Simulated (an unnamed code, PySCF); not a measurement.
This singlet lies 0.70 eV below the relaxed triplet at the level frozen-core CCSD(T)/cc-pVDZ // B3LYP-D3(BJ)/def2-TZVP (unnamed code).

B3LYP has the VWN-RPA correlation part, as in Gaussian. 

**CH$_{6}$GeSi, SMILES `[CH3][Ge][SiH3]` (lower singlet) (charge 0, multiplicity 1)**

Method: B3LYP-D3(BJ)/def2-TZVP in PySCF.

- HOMO: -6.02 eV
- dipole moment: 1.03 D
- HOMO–LUMO gap: 2.93 eV
- LUMO: -3.10 eV
- total energy: -2408.2829 Ha
- cost: about 40 core-seconds (a rough figure)

```xyz
9

C      1.6513     0.0600     0.1683
Ge     0.5475    -0.2542    -1.4884
Si    -1.5925    -0.0937    -0.2471
H      2.6974     0.2417    -0.0753
H      1.5855    -0.8496     0.7769
H      1.2696     0.8780     0.7838
H     -1.5347    -0.6649     1.1270
H     -2.7651    -0.6858    -0.9416
H     -1.8591     1.3685    -0.1036
```
Charge 0, spin multiplicity 1.
